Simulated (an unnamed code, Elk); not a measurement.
## Bonding as seen by X-rays: BeCdO2

Structure refinements treat a crystal as free atoms side by side. For a made-up structure of BeCdO2 (cell and positions from a PBE relaxation) the runs below show what the calculated density changes in F(hkl).

Method: DFT, PBE, all-electron APW+lo, Dirac cores, scalar-relativistic bands, static density, no spin, in Elk 11.2.3 (patched build).

The structure was built from a prototype and need not be the compound's stable phase.

## (1) The starting structure

Symmetry: P3m1, No. 156, trigonal system. Conventional cell: a = 3.087 Å, b = 3.087 Å, c = 5.482 Å, α = 90.00°, β = 90.00°, γ = 120.00°. Nearest to Cd lie 4 O at 2.16 Å. O has 1 Be at 1.56 Å and 3 Cd at 2.16 Å nearest. Nearest to O lie 3 Be at 1.86 Å and 1 Cd at 2.16 Å. Nearest to Be lie 4 O at 1.56 to 1.86 Å. Farther neighbours and most contacts between anions are not listed.

## (2) Ground state and structure factors

An all-electron density is needed, since X-rays see the cores too. Task 0 finds the density and task 195 Fourier-transforms it; tshift is off so that phases refer to the origin typed.

Input file elk.in:

```
tasks
  0
  195

xctype
  20

spinpol
  .false.

rgkmax
  7.0

gmaxvr
  14.0

lmaxo
  7

lmaxapw
  8

swidth
  0.002

tshift
  .false.

ramdisk
  .false.

hmaxvr
  5.5

maxscl
  120

epspot
  1e-06

sppath
  './'

avec
  5.83416138707 -0.00000000000 -0.00000000000
  -2.91708069354 5.05253197098 0.00000000000
  -0.00000000000 0.00000000000 10.35883775657

atoms
  3
  'Cd.in'
  1
  -0.0000000000 -0.0000000000 0.4688694114   0.000000 0.000000 0.000000
  'O.in'
  2
  0.3333333333 0.6666666667 0.6918746483   0.000000 0.000000 0.000000
  -0.0000000000 -0.0000000000 0.0741660405   0.000000 0.000000 0.000000
  'Be.in'
  1
  0.3333333333 0.6666666667 0.9756898997   0.000000 0.000000 0.000000

ngridk
  8 8 4
```

Started as:

```
> OMP_NUM_THREADS=4 elk
```

Numbers of over 12 decimals in the logs are rounded to 6 here.

Log:

```text
┌─────────────────────────┐
│ Elk code version 11.2.3 │
└─────────────────────────┘

All units are atomic (Hartree, Bohr, etc.)

┌─────────────────────────────────────────────────┐
│ Ground-state run starting from atomic densities │
└─────────────────────────────────────────────────┘

Lattice vectors :
   5.834161387      -0.000000000      -0.000000000
  -2.917080694       5.052531971       0.000000000
  -0.000000000       0.000000000       10.35883776

Reciprocal lattice vectors :
   1.076964604      0.6217858040       0.000000000
   0.000000000       1.243571608       0.000000000
   0.000000000       0.000000000      0.6065531148

Unit cell volume      :    305.3504328
Brillouin zone volume :   0.8123460351

Muffin-tin inner radius fraction :   0.1000000000E-01

Nuclei treated as point charges

Species : 1 (Cd)
 parameters loaded from : Cd.in
 name : cadmium
 nuclear charge    :   -48.00000000
 electronic charge :    48.00000000
 atomic mass :    204912.7176
 muffin-tin radius :    2.593182890
 number of radial points in muffin-tin :   1193
 inner part over the whole radius :   0.9980230805E-02
 number on inner part of muffin-tin    :    850
 approximate nuclear radius :   0.8708852602E-04
 number of mesh points to nuclear radius :    426
 atomic positions (lattice), magnetic fields (Cartesian) :
  1 :   0.00000000  0.00000000  0.46886941    0.00000000  0.00000000  0.00000000

Species : 2 (O)
 parameters loaded from : O.in
 name : oxygen
 nuclear charge    :   -8.000000000
 electronic charge :    8.000000000
 atomic mass :    29165.12205
 muffin-tin radius :    1.441209336
 number of radial points in muffin-tin :    593
 inner part over the whole radius :   0.9917207200E-02
 number on inner part of muffin-tin    :    405
 approximate nuclear radius :   0.5115538663E-04
 number of mesh points to nuclear radius :    175
 atomic positions (lattice), magnetic fields (Cartesian) :
  1 :   0.33333333  0.66666667  0.69187465    0.00000000  0.00000000  0.00000000
  2 :   0.00000000  0.00000000  0.07416604    0.00000000  0.00000000  0.00000000

Species : 3 (Be)
 parameters loaded from : Be.in
 name : beryllium
 nuclear charge    :   -4.000000000
 electronic charge :    4.000000000
 atomic mass :    16428.20280
 muffin-tin radius :    1.444998071
 number of radial points in muffin-tin :    593
 inner part over the whole radius :   0.9812960019E-02
 number on inner part of muffin-tin    :    400
 approximate nuclear radius :   0.4290726161E-04
 number of mesh points to nuclear radius :    158
 atomic positions (lattice), magnetic fields (Cartesian) :
  1 :   0.33333333  0.66666667  0.97568990    0.00000000  0.00000000  0.00000000

Total number of atoms per unit cell :    4
Total muffin-tin volume :    110.7613391
 ratio of muffin-tin to unit cell volume :   0.3627351632

Spin treatment :
 spin-unpolarised

Number of Bravais lattice symmetries :   24
Number of crystal symmetries         :    6
Crystal has no inversion symmetry
Complex Hermitian eigensolver will be used

k-point grid :      8     8     4
k-point offset :    0.000000000       0.000000000       0.000000000
k-point set is reduced with full crystal symmetry group
Total number of k-points :       60

Muffin-tin radius times maximum |G+k| :    7.000000000
 using average radius
Maximum |G+k| for APW functions       :    4.045892190
Maximum (1/2)|G+k|²                   :    8.184621805
Maximum |G| for potential and density :    14.00000000
Constant for pseudocharge density :    9
 order of it for each species :   16  16  16
 order of it for pair densities of each species (exact exchange by exxq0 0: 17) :   16   5   5
Radial integration step length :    1

G-vector grid sizes :     27    27    48
Number of G-vectors :    14129

Maximum angular momentum used for
 APW functions            :    8
 outer part of muffin-tin :    7
 inner part of muffin-tin :    2

Total nuclear charge    :   -68.00000000
Total core charge       :    36.00000000
Total valence charge    :    32.00000000
[...]
total energy                :     -5763.5996918975

Density of states at Fermi energy :   0.5000742066E-07
 (states/Hartree/unit cell)

Estimated indirect band gap :   0.1070779833
 from k-point 9 to k-point 1
Estimated direct band gap   :   0.1096958737
 at k-point 1

Charges :
 core                        :    36.00000000
 valence                     :    32.00000000
 interstitial                :    5.060069364
 muffin-tins (core leakage)
  species : 1 (Cd)
   atom 1                    :    46.36287550     (  0.2709767626E-03)
  species : 2 (O)
   atom 1                    :    7.220667226     (  0.4871905224E-06)
[...]
species : 3 (Be)
[...]
total in muffin-tins        :    62.93993064
 total calculated charge     :    67.99133046
 total charge                :    68.00000000
 error                       :   0.8669538767E-02

RMS change in Kohn-Sham potential (target) :    4.347598588     (  0.1000000000E-05)
Absolute change in total energy (target)   :    1.279783417     (  0.1000000000E-03)

[... loops 3 to 16 left out ...]

┌──────────────────┐
│ Loop number : 17 │
└──────────────────┘

Energies :
 Fermi                       :     0.178089
 sum of occupied eigenvalues :     -3440.3407321749
 electron kinetic            :      6032.0836800913
 core electron kinetic       :      5811.5652616543
 Coulomb                     :     -11618.666758427
 Coulomb potential           :     -9244.7200186335
 nuclear-nuclear             :     -552.92135095985
 electron-nuclear            :     -12899.266751373
 Hartree                     :      1833.5213439052
 Madelung                    :     -6996.3067491107
 xc potential                :     -227.70439363271
 exchange                    :     -171.54165024208
 correlation                 :     -3.255705
 electron entropic           :    -0.49563823349731E-06
 total energy                :     -5761.3804344436

Density of states at Fermi energy :   0.1371879349E-01
 (states/Hartree/unit cell)

Estimated indirect band gap :   0.2976825735E-01
 from k-point 1 to k-point 1
Estimated direct band gap   :   0.2976825735E-01
 at k-point 1

Charges :
 core                        :    36.00000000
 valence                     :    32.00000000
 interstitial                :    5.513129418
 muffin-tins (core leakage)
  species : 1 (Cd)
[...]
species : 2 (O)
[...]
species : 3 (Be)
[...]
total in muffin-tins        :    62.48687058
 total calculated charge     :    67.99198530
 total charge                :    68.00000000
 error                       :   0.8014704170E-02

RMS change in Kohn-Sham potential (target) :   0.3636093155E-06 (  0.1000000000E-05)
Absolute change in total energy (target)   :   0.1948282988E-04 (  0.1000000000E-03)

Convergence targets achieved

┌──────────────────┐
│ Loop number : 18 │
└──────────────────┘

Energies :
 Fermi                       :     0.178089
 sum of occupied eigenvalues :     -3440.3407324805
 electron kinetic            :      6032.0836810188
 core electron kinetic       :      5811.5652625843
 Coulomb                     :     -11618.666759308
 Coulomb potential           :     -9244.7200209269
 nuclear-nuclear             :     -552.92135095985
 electron-nuclear            :     -12899.266750822
 Hartree                     :      1833.5213424743
 Madelung                    :     -6996.3067488444
 xc potential                :     -227.70439257241
 exchange                    :     -171.54165033030
 correlation                 :     -3.255705
 electron entropic           :    -0.49563937167277E-06
 total energy                :     -5761.3804344819

Density of states at Fermi energy :   0.1371882872E-01
 (states/Hartree/unit cell)

Estimated indirect band gap :   0.2976824714E-01
 from k-point 1 to k-point 1
Estimated direct band gap   :   0.2976824714E-01
 at k-point 1

Charges :
 core                        :    36.00000000
 valence                     :    32.00000000
 interstitial                :    5.513129296
 muffin-tins (core leakage)
  species : 1 (Cd)
[...]
species : 2 (O)
   atom 1                    :    6.676764023     (  0.5065201305E-06)
   atom 2                    :    6.595820685     (  0.4982729540E-06)
  species : 3 (Be)
   atom 1                    :    2.372392263     (  0.6877455814E-02)
 total in muffin-tins        :    62.48687070
 total calculated charge     :    67.99198530
 total charge                :    68.00000000
 error                       :   0.8014704376E-02

┌──────────────────────────────┐
│ Self-consistent loop stopped │
└──────────────────────────────┘

Warning : core states of species 1 leak from the muffin-tin :   0.2580521920E-03

Warning : core states of species 3 leak from the muffin-tin :   0.6877455814E-02

Wrote STATE.OUT
```

The job ended after 42 s (4 threads of Arm Neoverse V2, shared host; peak memory 0.16 GiB; 2.5 min of CPU time).

SFACRHO.OUT:

```text

h k l indices transformed by vhmat matrix:
   1.000000000       0.000000000       0.000000000    
   0.000000000       1.000000000       0.000000000    
   0.000000000       0.000000000       1.000000000    

      h      k      l  multipl.   |H|            Re(F)            Im(F)           |F|

      0      0      0      1   0.0000000       68.000001      0.54028434E-16   68.000001    
      0      0     -1      1  0.60655311      -37.074605      -4.5445261       37.352096    
      0      0      1      1  0.60655311      -37.074605       4.5445261       37.352096    
      0      0      2      1   1.2131062       38.040463      -6.7565389       38.635834    
      0      0     -2      1   1.2131062       38.040463       6.7565389       38.635834    
     -1      1      0      3   1.2435716       41.586306       7.2339538       42.210792    
      1     -1      0      3   1.2435716       41.586306      -7.2339538       42.210792    
      0      1      1      3   1.3836101      -37.498478       12.904926       39.656941    
      1     -1     -1      3   1.3836101      -27.598310      -12.911680       30.469300    
     -1      1     -1      3   1.3836101      -37.498478      -12.904926       39.656941    
     -1      1      1      3   1.3836101      -27.598310       12.911680       30.469300    
     -1      0      2      3   1.7372671       38.696064      -9.4114104       39.824113    
      0     -1      2      3   1.7372671       34.203871      -12.567177       36.439522    
      1      0     -2      3   1.7372671       38.696064       9.4114104       39.824113    
     -1      0     -2      3   1.7372671       34.203871       12.567177       36.439522    
      0      0     -3      1   1.8196593      -22.440653      -25.047849       33.630011    
      0      0      3      1   1.8196593      -22.440653       25.047849       33.630011    
     -1      2      0      6   2.1539292       41.277622      0.33057968E-08   41.277622
```

Elk indexes on the primitive cell of elk.in and gives |H| = 4π sin θ/λ in inverse bohr. Below, one row stands for each form hkl of the conventional cell (m members, Friedel mates merged), F is for one primitive cell and the density is static (no thermal factor). Free-atom factors are Waasmaier and Kirfel's, and R is Σm||F|−|F'||/Σm|F|.

| hkl | m | sin θ/λ (Å⁻¹) | abs F, DFT | neutral atoms | diff. | abs of complex diff. | ions | diff. |
| --- | --- | --- | --- | --- | --- | --- | --- | --- |
| 001 | 2 | 0.091 | 37.352 | 37.603 | -0.251 | 0.302 | 36.996 | +0.356 |
| 002 | 2 | 0.182 | 38.636 | 38.831 | -0.195 | 0.454 | 38.309 | +0.327 |
| 100 | 6 | 0.187 | 42.211 | 42.128 | +0.082 | 0.316 | 42.456 | -0.246 |
| 011 | 6 | 0.208 | 39.657 | 39.601 | +0.055 | 0.279 | 39.632 | +0.025 |
| 101 | 6 | 0.208 | 30.469 | 30.853 | -0.383 | 0.577 | 30.373 | +0.097 |
| 012 | 6 | 0.261 | 39.824 | 39.705 | +0.119 | 0.191 | 39.870 | -0.046 |
| 102 | 6 | 0.261 | 36.440 | 36.355 | +0.084 | 0.085 | 36.479 | -0.040 |
| 003 | 2 | 0.274 | 33.630 | 33.572 | +0.058 | 0.240 | 33.663 | -0.033 |
| 110 | 6 | 0.324 | 41.278 | 41.233 | +0.044 | 0.044 | 41.233 | +0.044 |
| 013 | 6 | 0.331 | 31.861 | 31.882 | -0.021 | 0.040 | 31.974 | -0.113 |
| 103 | 6 | 0.331 | 38.105 | 38.093 | +0.012 | 0.025 | 38.096 | +0.009 |
| 111 | 12 | 0.337 | 27.528 | 27.536 | -0.008 | 0.076 | 27.599 | -0.071 |
| 004 | 2 | 0.365 | 31.292 | 31.248 | +0.045 | 0.124 | 31.342 | -0.049 |
| 112 | 12 | 0.372 | 29.336 | 29.326 | +0.010 | 0.080 | 29.445 | -0.110 |
| 200 | 6 | 0.374 | 30.654 | 30.735 | -0.081 | 0.084 | 30.719 | -0.065 |
| 021 | 6 | 0.385 | 24.965 | 24.907 | +0.058 | 0.084 | 25.084 | -0.120 |
| 201 | 6 | 0.385 | 30.031 | 29.885 | +0.146 | 0.147 | 29.931 | +0.100 |
| 104 | 6 | 0.410 | 25.600 | 25.554 | +0.046 | 0.047 | 25.600 | -0.000 |

The ions are Be2+, Cd2+ and O2−, by formal charge.

## (3) The highest occupied states alone

An energy window below the Fermi level keeps the highest occupied states, to see at which angles they scatter; shallow core shells can lie inside it and anion s states outside. No new self-consistency is needed.

elk.in: that of step 2 with these lines changed.

```diff
@@ -1,3 +1,2 @@
 tasks
-  0
   195
@@ -40,2 +39,5 @@
 
+wsfac
+  -0.262900 0.478090
+
 sppath
```

Started as:

```
> OMP_NUM_THREADS=4 elk
```

Log:

```text
┌─────────────────────────────────┐
│ Elk code version 11.2.3 started │
└─────────────────────────────────┘

Info(readinput): the functional depends on the density's gradient
 muffin-tin radial points multiplied by    2.00000
 (not where nrmtscf is given)

┌────────────────────┐
│ Current task : 195 │
└────────────────────┘
Info(checkmt): changed muffin-tin radius of species 1 (Cd) from   2.6000 to   2.5932
Info(checkmt): changed muffin-tin radius of species 2 (O) from   1.8000 to   1.4412
Info(checkmt): changed muffin-tin radius of species 3 (Be) from   1.8000 to   1.4450

Info(sfacrho): density structure factors written to SFACRHO.OUT

 Energy window :  -0.2629000000      0.4780900000

┌──────────────────┐
│ Elk code stopped │
└──────────────────┘
```

Wall time 4.3 s (4 threads); peak memory 0.16 GiB.

States within 12 eV below the Fermi level hold 22.00 electrons; any levels below the window count with the cores. Their amplitudes can exceed the total, where window and core parts have opposite phase:

| hkl | sin θ/λ (Å⁻¹) | abs F, window | abs F, all |
| --- | --- | --- | --- |
| 001 | 0.091 | 6.310 | 37.352 |
| 002 | 0.182 | 5.936 | 38.636 |
| 100 | 0.187 | 7.921 | 42.211 |
| 011 | 0.208 | 6.340 | 39.657 |
| 101 | 0.208 | 2.880 | 30.469 |
| 012 | 0.261 | 6.694 | 39.824 |
| 102 | 0.261 | 4.804 | 36.440 |
| 003 | 0.274 | 4.791 | 33.630 |
| 110 | 0.324 | 5.024 | 41.278 |
| 013 | 0.331 | 2.040 | 31.861 |

(Continued in part 2 of 2.)

[Logs are printed without paths, hosts, clocks, repeated set-up lines and the standing remarks that a program may print on its own settings, such as how far it seeks lower states.]

[Hosts, paths, dates, database ids (printed as entryN), source tags and the programs' standing remarks are cut or masked in the printed files.]
